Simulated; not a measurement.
Subject: the formation energy of GaP (wurtzite, P6₃mc) from the elements. Reaction: P (black phosphorus) + Ga (Cmce) → GaP (wurtzite). Negative: the products are lower in energy. The value is per atom of the solid.

GaP (wurtzite, P6₃mc), 4 atoms in the cell, strained: lattice held at the given values; this is a cell whose start was taken from, or built on, an entry of a structure database, and that this text hasn't matched to a measured one, k-point mesh 9×9×5 on the run's own vectors.
```
CELL_PARAMETERS angstrom
      3.84172     0.00000     0.00000
     -1.92086     3.32703     0.00000
      0.00000     0.00000     6.33293
ATOMIC_POSITIONS crystal
  Ga 0.66667 0.33333 0.50005
  Ga 0.33333 0.66667 0.00005
  P  0.66667 0.33333 0.87395
  P  0.33333 0.66667 0.37395
```

P (black phosphorus, Cmce), 4 atoms in the cell, k-point mesh 10×8×10 on the run's own vectors. Conventional cell: a = 3.323 Å, b = 10.191 Å, c = 4.158 Å, α = β = γ = 90.00°.

Ga (Cmce), 4 atoms in the cell, k-point mesh 16×16×14 on the run's own vectors. Conventional cell: a = 4.5127 Å, b = 7.6302 Å, c = 4.5069 Å, α = 90.00°, β = 90.00°, γ = 90.00°.

Plane-wave PAW calculations with the program, its PAW set soft_1, cutoff 420 eV, 500 eV for r2SCAN. The structures are at rest with PBE+D3(BJ), within the held lattices; other levels are single points on them. HSE06 runs on coarser k-point meshes, mended by the PBE difference between the two meshes. Some cells are metallic or hold partly filled levels, where a hybrid on a coarse mesh is less sure. Neutral cells; Fermi-Dirac smearing of at most 0.10 eV in the solids, energies taken to zero width. The lattices are those relaxed with PBE+D3(BJ) or held as stated, so at other levels the solids can be strained, which adds to the spread. A dispersion term (D3(BJ), or D4 for r2SCAN) was computed beside these levels and is taken off wherever the name lacks it. Space groups of crystals are read within 0.01 Å. Static lattices, no vibrational contributions.

Problem. Predict the value from r2SCAN.

Solution. -0.54 eV/atom, for P (black phosphorus) + Ga (Cmce) → GaP (wurtzite).

Problem. How does the value move with the functional?

Solution. 
```csv
Level,value (eV/atom),less r2SCAN
PBE+D3(BJ),-0.41,0.13
r2SCAN+D4,-0.53,0.01
HSE06,-0.53,0.01
```

The levels shown span 0.13 eV/atom, from r2SCAN (-0.54) to PBE+D3(BJ) (-0.41).
